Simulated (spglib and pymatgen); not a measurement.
## Zr5SiPb3: one structure

```yaml
crystal:
  lattice:
    - [8.78249, 0.00000, 0.00000]
    - [-4.39124, 7.60586, 0.00000]
    - [0.00000, 0.00000, 5.94026]
  atoms:
    - { symbol: Zr, position: [0.33333, 0.66667, 0.00000] }
    - { symbol: Zr, position: [0.66667, 0.33333, 0.00000] }
    - { symbol: Zr, position: [0.66667, 0.33333, 0.50000] }
    - { symbol: Zr, position: [0.33333, 0.66667, 0.50000] }
    - { symbol: Zr, position: [0.74539, 0.00000, 0.75000] }
    - { symbol: Zr, position: [0.25461, 0.00000, 0.25000] }
    - { symbol: Zr, position: [0.74539, 0.74539, 0.25000] }
    - { symbol: Zr, position: [0.25461, 0.25461, 0.75000] }
    - { symbol: Zr, position: [0.00000, 0.74539, 0.75000] }
    - { symbol: Zr, position: [0.00000, 0.25461, 0.25000] }
    - { symbol: Si, position: [0.00000, 0.00000, 0.00000] }
    - { symbol: Si, position: [0.00000, 0.00000, 0.50000] }
    - { symbol: Pb, position: [0.39443, 0.00000, 0.75000] }
    - { symbol: Pb, position: [0.60557, 0.00000, 0.25000] }
    - { symbol: Pb, position: [0.39443, 0.39443, 0.25000] }
    - { symbol: Pb, position: [0.60557, 0.60557, 0.75000] }
    - { symbol: Pb, position: [0.00000, 0.39443, 0.75000] }
    - { symbol: Pb, position: [0.00000, 0.60557, 0.25000] }
```

Problem. Compute the reciprocal basis b1, b2, b3 (a_i·b_j = 2π δ_ij).

Solution. rows in 1/Å:
```
0.7154  0.4130  0.0000
0.0000  0.8261  0.0000
0.0000  0.0000  1.0577
```

Zone volume 0.6251 Å⁻³.

Problem. How many irreducible k-points remain of a Γ-centred 5×5×6 mesh, with time reversal?

Solution. 20 of 150.

Coordinates from mp-1188445 of the Materials Project (computed, not measured). Worked out with spglib and pymatgen to 0.01 Å.
